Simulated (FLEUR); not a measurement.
# Fixed-spin-moment curve of ScCo with FLEUR, part 2 of 2

Wanted: E(M) for ScCo, with its minima.

FLEUR MaX-R8.1; PBE; all-electron FLAPW, Dirac cores, scalar-relativistic bands.

So far, magnetization (μB): step 2 (unconstrained state) 0.172.

## Step 4: Moment fixed at 0.193 μB

Two Fermi energies hold the total moment; the run starts from the free run's density.

Input file inp.xml:

```
<?xml version="1.0" encoding="UTF-8" standalone="no"?>
<fleurInput fleurInputVersion="0.39">
   <comment>
      ScCo
   </comment>
   <calculationSetup>
      <cutoffs Kmax="3.6" Gmax="10.8" GmaxXC="10.8" numbands="0"/>
      <scfLoop itmax="120" minDistance="0.00002" maxIterBroyd="15" imix="Anderson" alpha="0.05" precondParam="0.0" spinf="2.0" sdNocoIR="T"/>
      <coreElectrons ctail="T" frcor="F" kcrel="0" coretail_lmax="0"/>
      <xcFunctional name="pbe" relativisticCorrections="F"/>
      <magnetism jspins="2" fixed_moment="0.193"/>
      <soc l_soc="F" theta="0.0" phi="0.0" spav="F"/>
      <expertModes spex="0" secvar="F"/>
      <geometryOptimization l_f="F" forcealpha="1.0" forcemix="BFGS" epsdisp="0.00001" epsforce="0.00001"/>
      <ldaU l_linMix="F" mixParam="0.05" spinf="1.0"/>
   </calculationSetup>
   <cell>
      <bzIntegration valenceElectrons="28.0" mode="hist" fermiSmearingEnergy="0.00183747">
         <kPointListSelection listName="default-1"/>
         <xi:include xmlns:xi="http://www.w3.org/2001/XInclude" href="kpts.xml"> </xi:include>
      </bzIntegration>
      <xi:include xmlns:xi="http://www.w3.org/2001/XInclude" href="sym.xml"> </xi:include>
      <bulkLattice scale="1.0">
         <bravaisMatrix>
            <row-1>    5.9431886618669996     0.0000000000000000     0.0000000000000000</row-1>
            <row-2>    0.0000000000000000     5.9431886618669996     0.0000000000000000</row-2>
            <row-3>    0.0000000000000000     0.0000000000000000     5.9431886618669996</row-3>
         </bravaisMatrix>
      </bulkLattice>
   </cell>
   <atomSpecies>
      <species name="Scandium (Sc)" element="Sc" atomicNumber="21">
         <mtSphere radius="2.51" gridPoints="829" logIncrement="0.015"/>
         <atomicCutoffs lmax="10" lnonsphr="8"/>
         <electronConfig flipSpins="F">
            <coreConfig>(1s1/2) (2s1/2) (2p1/2) (2p3/2)</coreConfig>
            <valenceConfig>(3s1/2) (3p1/2) (3p3/2) (4s1/2) (3d3/2) (3d5/2)</valenceConfig>
            <stateOccupation state="(3d3/2)" spinUp="0.200000" spinDown="0.200000"/>
            <stateOccupation state="(3d5/2)" spinUp="0.300000" spinDown="0.300000"/>
         </electronConfig>
         <energyParameters s="4" p="4" d="3" f="4"/>
         <lo type="SCLO" l="0" n="3" eDeriv="0"/>
         <lo type="SCLO" l="1" n="3" eDeriv="0"/>
      </species>
      <species name="Cobalt (Co2.000" element="Co" atomicNumber="27">
         <mtSphere radius="2.51" gridPoints="829" logIncrement="0.015"/>
         <atomicCutoffs lmax="10" lnonsphr="8"/>
         <electronConfig flipSpins="F">
            <coreConfig>(1s1/2) (2s1/2) (2p1/2) (2p3/2)</coreConfig>
            <valenceConfig>(3s1/2) (3p1/2) (3p3/2) (4s1/2) (3d3/2) (3d5/2)</valenceConfig>
            <stateOccupation state="(3d3/2)" spinUp="1.5" spinDown="1.3"/>
            <stateOccupation state="(3d5/2)" spinUp="3.0" spinDown="1.2"/>
         </electronConfig>
         <energyParameters s="4" p="4" d="3" f="4"/>
         <lo type="SCLO" l="0" n="3" eDeriv="0"/>
         <lo type="SCLO" l="1" n="3" eDeriv="0"/>
      </species>
   </atomSpecies>
   <atomGroups>
      <atomGroup species="Scandium (Sc)">
         <relPos label="                   1">1.000/2.000 1.000/2.000 1.000/2.000</relPos>
         <force calculate="T" relaxXYZ="TTT"/>
      </atomGroup>
      <atomGroup species="Cobalt (Co2.000">
         <relPos label="                   2">.0000000000 .0000000000 .0000000000</relPos>
         <force calculate="T" relaxXYZ="TTT"/>
      </atomGroup>
   </atomGroups>
   <output dos="F" band="F" slice="F">
      <bandDOS minEnergy="-.5*Htr" maxEnergy="0.5*Htr" sigma="0.015" storeEVData="T"/>
      <plotting iplot="0" polar="F">
         <plot TwoD="T" vec1="  1.0  0.0  0.0" vec2="  0.0  1.0  0.0" vec3="  0.0  0.0  1.0" zero="  0.0  0.0  0.0" file="plot"/>
      </plotting>
      <moessbauerParams electricFieldGradient="F" isomerShift="F" coreHyperfine="F" valenceHyperfine="F"/>
   </output>
</fleurInput>
```

Started as:

```bash
$ OMP_NUM_THREADS=1 mpirun -n 4 fleur_MPI > fleur.log
```

Output:

```text
[banner, memory and clock lines left out]
Welcome to FLEUR        (www.flapw.de)
      MaX-Release 8.1          (www.max-centre.eu)

 ========== k-point set info ==========
 Selected k-point list: default-1
 k-point list type: mesh
 10 x 10 x 10
 Number of k points: 56

 [... set-up left out ...]
 Iteration:     1   Distance:       0.26239132 me/bohr^3
 Iteration:     2   Distance:       0.25359125 me/bohr^3
 Iteration:     3   Distance:       0.23699208 me/bohr^3
 Iteration:     4   Distance:       0.04338101 me/bohr^3
 Iteration:     5   Distance:       0.02856884 me/bohr^3
 Iteration:     6   Distance:       0.02960844 me/bohr^3
 Iteration:     7   Distance:       0.01293252 me/bohr^3
 Iteration:     8   Distance:       0.00434160 me/bohr^3
 Iteration:     9   Distance:       0.00469429 me/bohr^3
 Iteration:    10   Distance:       0.00077216 me/bohr^3
 Iteration:    11   Distance:       0.00013377 me/bohr^3
 Iteration:    12   Distance:       0.00010632 me/bohr^3
 Iteration:    13   Distance:       0.00001316 me/bohr^3

 ********************************************************************
 Run finished successfully
 Stop message:
   all done
 ********************************************************************

--- out.xml (last complete iteration) ---
<iteration numberForCurrentRun="   13" overallNumber="   46">
         [... left out ...]
         <bandgap value="0.0084268512" units="eV"/>
         <sumValenceSingleParticleEnergies value="-10.9376422779" units="Htr"/>
         <bandgap value="0.1321091344" units="eV"/>
         <sumValenceSingleParticleEnergies value="-21.8308068624" units="Htr"/>
         <FermiEnergy value="0.2898807671" units="Htr"/>
         <FixedTotalMoment fermiEnergyUp="0.2918194390" fermiEnergyDown="0.2898807671" units="Htr"/>
         [... left out ...]
         <magneticMomentsInMTSpheres units="muBohr">
            <globalMagMoment atomType="1" vec="0.00000   0.00000  -0.11433"/>
            <globalMagMoment atomType="2" vec="0.00000   0.00000   0.39622"/>
         </magneticMomentsInMTSpheres>
         [... left out ...]
         <totalEnergy value="    -2157.7319374196" units="Htr">
            <sumOfEigenvalues value="    -1248.0756783724">
               <coreElectrons value="-1226.2448715100"/>
               <valenceElectrons value="-21.8308068624"/>
            </sumOfEigenvalues>
         [... left out ...]
            <freeEnergy value="-2157.7322837701"/>
            <extrapolationTo0K value="-2157.7321105949"/>
         </totalEnergy>
         <densityConvergence units="me/bohr^3">
            <chargeDensity spin="1" distance="0.0000049439"/>
            <chargeDensity spin="2" distance="0.0000104126"/>
            <overallChargeDensity distance="0.0000096261"/>
            <spinDensity distance="0.0000131556"/>
         </densityConvergence>
      </iteration>
```

Run time: 7.8 s. Hardware: 4 MPI ranks of Intel Xeon 6975P-C (Granite Rapids), shared host; peak memory 0.24 GiB.

Read from the output:

| Quantity | Value |
| --- | --- |
| magnetization | 0.193 μB |

Its energy lies +0.4 meV a cell from the free run's.

## Step 5: Moment fixed at 0.097 μB

inp.xml, as its differences from that of step 4:

```diff
@@ -10,3 +10,3 @@
       <xcFunctional name="pbe" relativisticCorrections="F"/>
-      <magnetism jspins="2" fixed_moment="0.193"/>
+      <magnetism jspins="2" fixed_moment="0.097"/>
       <soc l_soc="F" theta="0.0" phi="0.0" spav="F"/>
```

Output:

```text
[banner, memory and clock lines left out]
Welcome to FLEUR        (www.flapw.de)
      MaX-Release 8.1          (www.max-centre.eu)

 ========== k-point set info ==========
 Selected k-point list: default-1
 k-point list type: mesh
 10 x 10 x 10
 Number of k points: 56

 [... set-up left out ...]
 Iteration:     1   Distance:       1.16439692 me/bohr^3
 Iteration:     2   Distance:       1.13453066 me/bohr^3
 Iteration:     3   Distance:       1.05915327 me/bohr^3
 Iteration:     4   Distance:       0.26830283 me/bohr^3
 Iteration:     5   Distance:       0.15902884 me/bohr^3
[...]
<sumOfEigenvalues value="    -1248.0902957852">
               <coreElectrons value="-1226.2530129241"/>
               <valenceElectrons value="-21.8372828610"/>
            </sumOfEigenvalues>
         [... left out ...]
            <freeEnergy value="-2157.7322071910"/>
            <extrapolationTo0K value="-2157.7320213900"/>
         </totalEnergy>
         <densityConvergence units="me/bohr^3">
            <chargeDensity spin="1" distance="0.0000047153"/>
            <chargeDensity spin="2" distance="0.0000033707"/>
            <overallChargeDensity distance="0.0000053987"/>
            <spinDensity distance="0.0000061681"/>
         </densityConvergence>
      </iteration>
```

The job ended after 12 s (4 MPI ranks; peak memory 0.24 GiB; 47 s of CPU time).

This step gave:

```
magnetization : 0.097 μB
```

Its energy lies +2.4 meV a cell from the free run's.

## Step 6: Moment fixed at 0.29 μB

inp.xml, as its differences from that of step 5:

```diff
@@ -10,3 +10,3 @@
       <xcFunctional name="pbe" relativisticCorrections="F"/>
-      <magnetism jspins="2" fixed_moment="0.097"/>
+      <magnetism jspins="2" fixed_moment="0.29"/>
       <soc l_soc="F" theta="0.0" phi="0.0" spav="F"/>
```

Output:

```text
[banner, memory and clock lines left out]
Welcome to FLEUR        (www.flapw.de)
      MaX-Release 8.1          (www.max-centre.eu)

 ========== k-point set info ==========
 Selected k-point list: default-1
 k-point list type: mesh
 10 x 10 x 10
 Number of k points: 56

 [... set-up left out ...]
 Iteration:     1   Distance:       1.65311304 me/bohr^3
 Iteration:     2   Distance:       1.60532016 me/bohr^3
 Iteration:     3   Distance:       1.49107868 me/bohr^3
 Iteration:     4   Distance:       0.31660358 me/bohr^3
 Iteration:     5   Distance:       0.21800024 me/bohr^3
[...]
<sumOfEigenvalues value="    -1248.0544224943">
               <coreElectrons value="-1226.2332329984"/>
               <valenceElectrons value="-21.8211894959"/>
            </sumOfEigenvalues>
         [... left out ...]
            <freeEnergy value="-2157.7320649807"/>
            <extrapolationTo0K value="-2157.7318726020"/>
         </totalEnergy>
         <densityConvergence units="me/bohr^3">
            <chargeDensity spin="1" distance="0.0000057801"/>
            <chargeDensity spin="2" distance="0.0000096297"/>
            <overallChargeDensity distance="0.0000127484"/>
            <spinDensity distance="0.0000094740"/>
         </densityConvergence>
      </iteration>
```

Run time: 11 s. Hardware: 4 MPI ranks; peak memory 0.23 GiB.

Numbers from this step:

```yaml
magnetization: 0.29 μB
```

Its energy lies +6.3 meV a cell from the free run's.

## Step 7: The curve

The other moments were run in the same way.

Table of energy over the lowest by total spin moment:

| total spin moment (μB a cell) | energy over the lowest (meV a cell) |
| --- | --- |
| 0.000 | 4.97 |
| 0.097 | 2.44 |
| 0.172 | 0 |
| 0.193 | 0.359 |
| 0.290 | 6.31 |
| 0.386 | 15.7 |
| 0.483 | 30.7 |
| 0.579 | 54.4 |
| 0.676 | 84.4 |
| 0.772 | 116 |

Moment, largest sphere moment against total spin moment:

```csv
total spin moment (μB a cell),"moment, largest sphere moment (μB)"
0.000,0
0.097,0.247
0.172,0.375
0.193,0.396
0.290,0.521
0.386,0.640
0.483,0.725
0.579,0.789
0.676,0.869
0.772,0.950
```

## Step 8: Outcome

```
moment of the free run     : 0.172 μB a cell
moment of the lowest point : 0.172 μB a cell
energy of the spinless run : 4.97 meV a cell over the lowest
```

The lowest point lies 4.97 meV a cell under the spinless run, in free energy at a smearing of 0.05 eV. The point at zero is the spinless run. Opposed orders, which also have no total moment, were not run.

[Logs and program files are shortened in this print: banners, set-up blocks, solver, clock and traceback lines can be left out without a mark of their own.]

[Logs are printed without paths, hosts, clocks, repeated set-up lines and the standing remarks that a program may print on its own settings, such as how far it seeks lower states.]

[Hosts, paths, dates, database ids (printed as entryN), source tags and the programs' standing remarks are cut or masked in the printed files.]

[Where a cell is said to come from a database of computed structures, the database is the Materials Project.]
